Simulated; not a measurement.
A self-consistent single point of a (001) slab of ZnS (cut from a parent of space group no. 186; 8 atoms in the cell) with the unnamed code.

Computed with PBE (plane waves, PAW; the unnamed code).

The change in words: vacuum of 6 angstrom (first run: 16 Å). Reference geometry:
```yaml
crystal:
  lattice:
    - [3.80580, 0.00000, 0.00000]
    - [-1.90290, 3.29592, 0.00000]
    - [0.00000, 0.00000, 26.13840]
  atoms:
    - { symbol: Zn, position: [0.33813, 0.65227, 0.45527] }
    - { symbol: Zn, position: [0.66273, 0.33099, 0.33927] }
    - { symbol: Zn, position: [0.35028, 0.67278, 0.69099] }
    - { symbol: Zn, position: [0.66088, 0.32149, 0.57514] }
    - { symbol: S, position: [0.33386, 0.67325, 0.30556] }
    - { symbol: S, position: [0.68156, 0.35064, 0.42991] }
    - { symbol: S, position: [0.32533, 0.66442, 0.54299] }
    - { symbol: S, position: [0.64723, 0.33416, 0.66086] }
```

Reference input (self-consistent single point, DFT, PBE, plane waves, default PAW files): kpoints.mp_grid.grid = 7 7 1; hamiltonian.xc = pbe; hamiltonian.pseudopotentials = {kind: paw} (the program's default PAW files); scf.occupations.method = fermi_dirac; scf.occupations.width = 0.136 eV. This run's input differs from it in these lines:

Input for the unnamed code:
```diff
@@ -5,12 +5,12 @@
     - [-1.902900, 3.295919, 0.000000]
-    - [0.000000, 0.000000, 26.138400]
+    - [0.000000, 0.000000, 16.074602]
   atoms:
-    - { symbol: Zn, position_ang: [0.045662, 2.149822, 11.900082] }
-    - { symbol: Zn, position_ang: [1.892379, 1.090920, 8.867949] }
-    - { symbol: Zn, position_ang: [0.052868, 2.217412, 18.061425] }
-    - { symbol: Zn, position_ang: [1.903442, 1.059589, 15.033344] }
-    - { symbol: S, position_ang: [-0.010544, 2.218987, 7.986823] }
-    - { symbol: S, position_ang: [1.926623, 1.155691, 11.237160] }
-    - { symbol: S, position_ang: [-0.026174, 2.189871, 14.192811] }
-    - { symbol: S, position_ang: [1.827345, 1.101381, 17.273745] }
+    - { symbol: Zn, position_ang: [0.045662, 2.149822, 6.913252] }
+    - { symbol: Zn, position_ang: [1.892379, 1.090920, 3.881132] }
+    - { symbol: Zn, position_ang: [0.052868, 2.217412, 13.074599] }
+    - { symbol: Zn, position_ang: [1.903442, 1.059589, 10.046514] }
+    - { symbol: S, position_ang: [-0.010544, 2.218987, 3.000003] }
+    - { symbol: S, position_ang: [1.926623, 1.155691, 6.250336] }
+    - { symbol: S, position_ang: [-0.026174, 2.189871, 9.205989] }
+    - { symbol: S, position_ang: [1.827345, 1.101381, 12.286927] }
 kpoints:
```

Output, abridged:

```
SCF iter   1: F=—  HF=-16889.547317 eV  |F-HF|=—  |Δ(HF+E_count)|=         —  Δρ=1.03e-2  dr2=3.75e0  ethr=1.77e-3  ⟨swp⟩=9.0  Hψ=5617  notcnv=0
all-band conjugate gradients solve this SCF's bands
preconditioner: auto → Resta (q_TF=auto, 2.298 Å⁻¹)
SCF iter   2: F=—  HF=-16888.895675 eV  |F-HF|=—  |Δ(HF+E_count)|=   6.52e-1  Δρ=4.42e-3  dr2=6.53e-1  ethr=1.77e-3  ⟨swp⟩=3.1  Hψ=1604  notcnv=0  defer=27
   [... lines left out ...]
SCF iter  10: F=—  HF=-16888.829238 eV  |F-HF|=—  |Δ(HF+E_count)|=   6.95e-5  Δρ=4.57e-5  dr2=5.51e-6  ethr=1.22e-7  ⟨swp⟩=2.0  Hψ=1661  notcnv=0  defer=21
SCF iter  11: F=—  HF=-16888.829237 eV  |F-HF|=—  |Δ(HF+E_count)|=   1.09e-6  Δρ=1.14e-5  dr2=2.52e-6  ethr=7.65e-9  ⟨swp⟩=2.0  Hψ=1863  notcnv=0  defer=21
SCF iter  12: F=—  HF=-16888.829237 eV  |F-HF|=—  |Δ(HF+E_count)|=   1.36e-9  Δρ=5.93e-6  dr2=5.22e-7  ethr=3.49e-9  ⟨swp⟩=1.0  Hψ=1099  notcnv=0  defer=21
SCF iter  13: F=-16888.829237 eV  HF=-16888.829237 eV  |F-HF|=3.59e-8  |Δ(HF+E_count)|=   2.02e-9  Δρ=1.72e-6  dr2=4.64e-8  ethr=1.39e-10  ⟨swp⟩=11.8  Hψ=5071  notcnv=0
SCF 1 converged in 13 iterations: F = -16888.829237 eV  dr2 = 4.64e-8
Free energy (F): -16888.829237 eV
Internal energy: -16888.683280 eV  (E = F + TS)
E sigma→0 (E₀):  -16888.756259 eV
Entropy (-TS):   -0.145956 eV (-18.245 meV/atom)
Fermi energy:    4.289122 eV
--- Forces (eV/Å), atoms counted from 1 ---
  atom   1  Zn    -0.21276071     0.65368594    -0.42063794
  atom   2  Zn     0.00136916     0.13217098    -0.70078351
  atom   3  Zn    -0.73114858     0.06177097    -0.29660024
  atom   4  Zn    -0.12471578     0.16033641    -1.39439253
  atom   5  S      0.01279671    -0.11618372     0.32727695
  atom   6  S      0.18337832    -0.69398537    -0.21684844
  atom   7  S      0.12532470    -0.13960095     1.15515659
  atom   8  S      0.74575840    -0.05819251     1.54682662
--- Stress (GPa, compression-positive) ---
        1.331782      -0.603649      -0.617695
       -0.603649       0.573498       0.605759
       -0.617695       0.605759       3.811501
  P = ⅓ Tr σ = 1.9056 GPa (19.056 kbar)
  The stress holds the Pulay correction. Without it, at fixed plane waves, as pw.x and ABINIT print it: P = 1.8540 GPa
```

The run converged in 13 iterations. Against the reference run the free energy falls by 16.2 meV/atom and the largest force goes from 1.615 to 1.718 eV/Å.

The starting cell comes from a database of computed structures (which also holds hypothetical and non-ambient phases and stackings), without a prior relaxation at this level. The slab is cut from that crystal, and its faces are unrelaxed. Its atoms were displaced at random. Spin polarisation is off, though cut faces can carry moments; the slab shows no gap. The two faces of this cut differ, and no dipole correction was used. Forces in this geometry exceed 1 eV/Å.
